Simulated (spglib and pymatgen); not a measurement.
**VCo₃ in P6₃/mmc**

Space group P6₃/mmc (No. 194); a = 4.924 Å, b = 4.924 Å, c = 12.011 Å, α = 90.00°, β = 90.00°, γ = 120.00°

| atom | site | symmetry | x | y | z |
|---|---|---|---|---|---|
| V | 2b | -6m2 | 0.0000 | 0.0000 | 0.2500 |
| V | 4f | 3m. | 0.3333 | 0.6667 | 0.0890 |
| Co | 6h | mm2 | 0.5047 | 0.0093 | 0.2500 |
| Co | 12k | .m. | 0.3324 | 0.1662 | 0.0825 |

### Question
How many optical modes are there at Γ, of which symmetry, and which show in IR and Raman spectra?

### Answer
Point group 6/mmm, 24 atoms in the primitive cell, 72 modes. Γ = 4A1g + 2A2g + 5B1g + B2g + 5E1g + 7E2g + A1u + 5A2u + 2B1u + 4B2u + 7E1u + 5E2u. Acoustic: A2u + E1u. IR active: 4A2u + 6E1u. Raman active: 4A1g + 5E1g + 7E2g. Silent: 2A2g + 5B1g + B2g + A1u + 2B1u + 4B2u + 5E2u. (Labels as in phonopy's character tables, standard setting.)

### Question
State what symmetry allows for the dielectric, piezoelectric and elastic tensors.

### Answer
- Point group: 6/mmm
- Centre of inversion: yes
- Chiral (Sohncke) group: no
- Spontaneous polarisation: forbidden
- Dielectric tensor: 2 independent; non-zero ε11, ε22, ε33
- Piezoelectric tensor: all zero
- Elastic tensor: 5 independent; non-zero C11, C12, C13, C22, C23, C33, C44, C55, C66

(Cartesian frame: a along x, b in the xy plane; Voigt indices.)

Structure: Materials Project mp-542614, relaxed with DFT. By spglib and pymatgen, symprec 0.01 Å.
